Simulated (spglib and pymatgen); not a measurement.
## LiZr2N3 in Cmcm

Space group Cmcm (No. 63); a = 11.4123 Å, b = 6.6089 Å, c = 4.3986 Å, α = 90.00°, β = 90.00°, γ = 90.00°

| atom | site | symmetry | x | y | z |
|---|---|---|---|---|---|
| Li | 4c | m2m | 0.0000 | 0.3675 | 0.2500 |
| Zr | 8g | ..m | 0.3413 | 0.3219 | 0.2500 |
| N | 8g | ..m | 0.1821 | 0.1486 | 0.2500 |
| N | 4c | m2m | 0.0000 | 0.6862 | 0.2500 |

The cell is strained by -3 % along [111]; perpendicular directions and fractional coordinates are kept.

### Question
Give the symmetry of the changed crystal and its independent sites.

### Answer
Triclinic, point group -1 (order 2, from 8), Pearson symbol aP12. (No energy is implied.) Sites in one of the equivalent settings:

Space group P-1 (No. 2); a = 4.386 Å, b = 6.416 Å, c = 6.550 Å, α = 60.82°, β = 89.49°, γ = 88.95°

```
atom  site  symmetry       x       y       z
----  ----  --------  ------  ------  ------
Li      2i         1  0.2500  0.6325  0.3675
Zr      2i         1  0.7500  0.6632  0.0194
Zr      2i         1  0.2500  0.0194  0.6632
N       2i         1  0.7500  0.3306  0.0335
N       2i         1  0.2500  0.0335  0.3306
N       2i         1  0.2500  0.3138  0.6862
```

The structure is the DFT-relaxed one (GGA, GGA+U or r2SCAN) of Materials Project entry mp-1029297. (spglib and pymatgen; tolerance 0.01 Å.)
